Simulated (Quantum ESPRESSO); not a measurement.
# Biaxial strain on 12 honeycomb sheets: stiffness and gap

How stiff are these sheets, and does stretching close or open their gaps?

**Method.** Quantum ESPRESSO 7.5 driven by ASE, PBE with GBRV files, ESM (bc1). Cells relaxed under PBE are strained by 0, ±1.5 and ±3 % in the plane with atomic heights clamped; E = A K ε² with K = (C11 + C22)/2 + C12, which is C11 + C12 for hexagonal sheets.

The runs side by side:

```
         sheet  area a cell (Å²)  K (N/m)  gap at −3 % (eV)  at 0 (eV)  at +3 % (eV)  slope from −1.5 % to 0, and from 0 to +1.5 % (eV per %)
  honeycomb PN              6.44      177              1.96       1.81          1.65                                           −0.054, −0.057
 honeycomb AsN              7.62      148              2.11       1.95          1.78                                           −0.053, −0.060
honeycomb SiC*              8.30      234              2.73       2.55          2.29                                           −0.061, −0.085
 honeycomb AlN              8.47      211              3.15       2.91          2.61                                           −0.084, −0.095
 honeycomb GaN              8.93      199              2.67       2.18          1.62                                           −0.171, −0.183
  honeycomb BP              8.95      185              0.80       0.90          0.98                                           +0.033, +0.029
 honeycomb ZnO              9.30      149              1.68       1.69          1.65                                           −0.002, −0.012
 honeycomb MgO              9.43      127              3.61       3.39          3.15                                           −0.076, −0.079
 honeycomb BAs              9.92      165              0.68       0.75          0.81                                           +0.023, +0.019
honeycomb PAs*             10.33       82              1.66       1.85          1.84                                           +0.059, +0.042
 honeycomb BeS             10.33      111              4.46       4.48          4.46                                           +0.002, −0.002
 honeycomb GeS             10.55       58              2.58       2.52          2.43                                           −0.018, −0.024
```

What this shows: The stiffness runs from 58 (honeycomb GeS) to 234 N/m (honeycomb SiC). It falls as the cell grows, loosely (correlation −0.64). Stretching by 1.5 % narrows the gap by over 0.02 eV in 7 of the sheets and widens it by as much in 3. In 2 the gap or a band edge bends along the series by over 0.025 eV a step (starred), as when another valley becomes the edge.

What the numbers leave out: Clamped heights make sheets with several atomic planes too stiff and shift their band edges, so small slopes could change sign. Local and semilocal gaps are too small, and spin-orbit coupling is left out. Many of these sheets are model structures whose stability was not tested.

Measured cost of this study's runs, whether or not they are used above (Quantum ESPRESSO, whole script of 5 runs, PBE, cutoff 40 Ry), on shared hosts:

| formula | k-mesh | hardware | wall time |
| --- | --- | --- | --- |
| PN | 18×18×1 | 2 MPI ranks of Arm Neoverse V2 | 80 s |
| AsN | 18×18×1 | 2 MPI ranks of Arm Neoverse V2 | 1.7 min |
| SiC | 12×12×1 | 2 MPI ranks of Intel Xeon 6975P-C (Granite Rapids) | 53 s |
| AlN | 12×12×1 | 2 MPI ranks of AMD EPYC 9R45 (Zen 5) | 32 s |
| GaN | 12×12×1 | 2 MPI ranks of AMD EPYC 7R43 (Zen 3) | 93 s |
| BP | 12×12×1 | 2 MPI ranks of Arm Neoverse V1 | 80 s |
| ZnO | 12×12×1 | 2 MPI ranks of Intel Xeon Platinum 8488C (Sapphire Rapids) | 92 s |
| MgO | 12×12×1 | 2 MPI ranks of Arm Neoverse V2 | 81 s |
| BAs | 12×12×1 | 2 MPI ranks of Intel Xeon Platinum 8259CL at 2.50GHz (Skylake/Cascade Lake) | 2.5 min |
| AsP | 12×12×1 | 2 MPI ranks of Arm Neoverse V2 | 1.9 min |
| BeS | 12×12×1 | 2 MPI ranks of AMD EPYC 7R43 (Zen 3) | 1.9 min |
| GeS | 12×12×1 | 2 MPI ranks of Arm Neoverse V2 | 2.4 min |

[Logs are printed without paths, hosts, clocks, repeated set-up lines and the standing remarks that a program may print on its own settings, such as how far it seeks lower states.]
